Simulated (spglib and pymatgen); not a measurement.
**MnZnTe$_{4}$ in P2₁/c**

```cif
data_Mn2Te8Zn2
_chemical_formula_sum 'Mn2 Zn2 Te8'
_space_group_name_H-M_alt 'P21/c'
_space_group_IT_number 14
_space_group_name_Hall '-P 2ybc'
_cell_length_a 6.87918
_cell_length_b 6.89624
_cell_length_c 6.90667
_cell_angle_alpha 90.000
_cell_angle_beta 90.171
_cell_angle_gamma 90.000
loop_
_atom_site_label
_atom_site_type_symbol
_atom_site_symmetry_multiplicity
_atom_site_Wyckoff_symbol
_atom_site_fract_x
_atom_site_fract_y
_atom_site_fract_z
_atom_site_occupancy
Mn1 Mn 2 d 0.50000 0.00000 0.50000 1
Zn1 Zn 2 a 0.00000 0.00000 0.00000 1
Te1 Te 4 e 0.12088 0.38465 0.11617 1
Te2 Te 4 e 0.61517 0.37933 0.38007 1
```

### Question
How many optical modes are there at Γ, of which symmetry, and which show in IR and Raman spectra?

### Answer
Point group 2/m, 12 atoms in the primitive cell, 36 modes. Γ = 6Ag + 6Bg + 12Au + 12Bu. Acoustic: Au + 2Bu. IR active: 11Au + 10Bu. Raman active: 6Ag + 6Bg. Silent: none. (Labels as in phonopy's character tables, standard setting.)

Coordinates from mp-1221521 of the Materials Project (computed, not measured). Analysis: spglib and pymatgen, 0.01 Å.
